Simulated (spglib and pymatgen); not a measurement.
A powder of Ca(BH₄)₂ is tetragonal.

Simulated powder pattern, Cu Kα, λ = 1.54184 Å (kinematic, ideal powder, no thermal factors, no anomalous dispersion; the 18 strongest lines at most, above 1 %, up to 2θ = 90°):

```csv
2θ (°),I/Imax (%)
17.94,100
24.09,51
25.48,11
27.30,12
35.35,69
36.34,18
40.81,16
41.51,8.3
44.08,26
45.56,15
49.34,6.5
51.60,12
56.34,8.6
58.40,11
59.62,8.7
70.76,7.9
71.75,6.7
76.57,7.4
```

Task: What lattice and cell parameters give these lines?

Result: Centring P, a = b = 6.9926 Å, c = 4.3505 Å, α = β = γ = 90.00°. Lines: 17.94° (110), 24.09° (101), 25.48° (200), 27.30° (111), 35.35° (211)+(121), 36.34° (220), 40.81° (310)+(130), 41.51° (002), 44.08° (301), 45.56° (112), 49.34° (202), 51.60° (321)+(231), 56.34° (222), 58.40° (141)+(411), 59.62° (132)+(312), 70.76° (431)+(341), 71.75° (213)+(123), 76.57° (251)+(521). The structure behind the pattern has space group P-4 (No. 81); the lines alone need not fix it.

The structure is the DFT-relaxed one (GGA, GGA+U or r2SCAN) of Materials Project entry mp-1191012. Analysis: spglib and pymatgen, 0.01 Å.
